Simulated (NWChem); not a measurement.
Isomers of C2H6O2Si, each optimised at PBE0/def2-SVP with NWChem, gas phase unless a solvent is named. Flexible species stand in one conformer each, which need not be the lowest. Low-valent species are run as closed-shell singlets; no triplet was tried in these runs. Relative energies count from the lowest isomer at each level and are electronic, without zero-point energy, on those geometries.

A: O1C([SiH3])OC1
B: C(O[SiH3])(=O)C
C: C[Si@@H](O)C=O
D: CO[Si]OC

Task: Which isomer is lowest, and do the levels agree? Levels: PBE0/def2-SVP; PBE/def2-SVP; B3LYP/def2-SVP; TPSSh/def2-SVP; LDA (Slater exchange, VWN5)/def2-SVP; M06-2X/def2-SVP; CAM-B3LYP/def2-SVP.

Result: All put B lowest.
```tsv
quantity	A	B	C	D
relative energy, PBE0/def2-SVP (kcal/mol)	74.2	0.0	13.1	13.3
relative energy, PBE/def2-SVP (kcal/mol)	74.6	0.0	12.9	12.6
relative energy, B3LYP/def2-SVP (kcal/mol)	77.5	0.0	13.6	11.2
relative energy, TPSSh/def2-SVP (kcal/mol)	74.0	0.0	16.5	15.4
relative energy, LDA (Slater exchange, VWN5)/def2-SVP (kcal/mol)	72.0	0.0	16.0	11.3
relative energy, M06-2X/def2-SVP (kcal/mol)	76.0	0.0	12.9	9.8
relative energy, CAM-B3LYP/def2-SVP (kcal/mol)	76.5	0.0	14.7	11.4
```
